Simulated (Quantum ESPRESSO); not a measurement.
SrCa$_{3}$S$_{4}$, space group Pm-3m (No. 221):

```xyz
8
Lattice="5.8036 0.0000 0.0000 0.0000 5.8036 0.0000 0.0000 0.0000 5.8036" Properties=species:S:1:pos:R:3 pbc="T T T"
Sr     0.0000     0.0000     0.0000
S      2.9018     0.0000     0.0000
Ca     0.0000     2.9018     2.9018
S      2.9018     2.9018     2.9018
Ca     2.9018     0.0000     2.9018
S      0.0000     0.0000     2.9018
Ca     2.9018     2.9018     0.0000
S      0.0000     2.9018     0.0000
```
The cell was made here from a computed Materials Project entry: one of 4 Ca replaced by Sr, cell and atoms relaxed (PBE without dispersion, pw.x of a modified build of Quantum ESPRESSO, symmetry kept). The parent is CaS in Fm-3m; whether this form has been observed was not checked. The swapped cell is a model, not a known phase. Stability against distortions was not tested.

```csv
site,Wyckoff letter,site symmetry
Sr,a,m-3m
S1,d,4/mmm
Ca,c,4/mmm
S2,b,m-3m
```

Cores are frozen. Against all-electron runs on small test molecules, this scheme's |Vzz| missed by −3 % on S.

Task: Where does symmetry force the field gradient to vanish or to be axial, and what does the PAW reconstruction of the field gradient on a scalar-relativistic PBE ground state (Quantum ESPRESSO, JTH datasets) give?

Result: 
```json
[
 {"site": "Sr", "by symmetry": "vanishes (cubic site)", "Vzz (a.u.)": "0", "η_Q": "–"},
 {"site": "S1", "by symmetry": "axial, η = 0 (an axis of order 3 or more)", "Vzz (a.u.)": "-0.271", "η_Q": "0.00"},
 {"site": "Ca", "by symmetry": "axial, η = 0 (an axis of order 3 or more)", "Vzz (a.u.)": "under 0.02", "η_Q": "–"},
 {"site": "S2", "by symmetry": "vanishes (cubic site)", "Vzz (a.u.)": "0", "η_Q": "–"}
]
```
